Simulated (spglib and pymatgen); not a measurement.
LaPd: one structure

Consider the following.

```cif
data_La2Pd2
_chemical_formula_sum 'La2 Pd2'
_space_group_name_H-M_alt 'P 1'
_space_group_IT_number 1
_cell_length_a 5.86600
_cell_length_b 5.86600
_cell_length_c 4.65834
_cell_angle_alpha 90.000
_cell_angle_beta 90.000
_cell_angle_gamma 140.277
loop_
_space_group_symop_operation_xyz
  'x, y, z'
loop_
_atom_site_label
_atom_site_type_symbol
_atom_site_fract_x
_atom_site_fract_y
_atom_site_fract_z
_atom_site_occupancy
La1 La 0.86482 0.13518 0.75000 1
La2 La 0.13518 0.86482 0.25000 1
Pd1 Pd 0.58721 0.41279 0.75000 1
Pd2 Pd 0.41279 0.58721 0.25000 1
```

**Question.** Find the space group, the conventional cell and the occupied Wyckoff positions.

**Answer.** Orthorhombic, point group mmm, Pearson symbol oS8; the primitive cell holds 4 atoms. Sites, in one of the equivalent choices of origin:

Space group Cmcm (No. 63); a = 3.9859 Å, b = 11.0341 Å, c = 4.6583 Å, α = β = γ = 90.00°

```
atom  site  symmetry       x       y       z
----  ----  --------  ------  ------  ------
La      4c       m2m  0.0000  0.1352  0.7500
Pd      4c       m2m  0.0000  0.5872  0.2500
```

The structure is the DFT-relaxed one (GGA, GGA+U or r2SCAN) of Materials Project entry mp-1002115. Worked out with spglib and pymatgen to 0.01 Å.
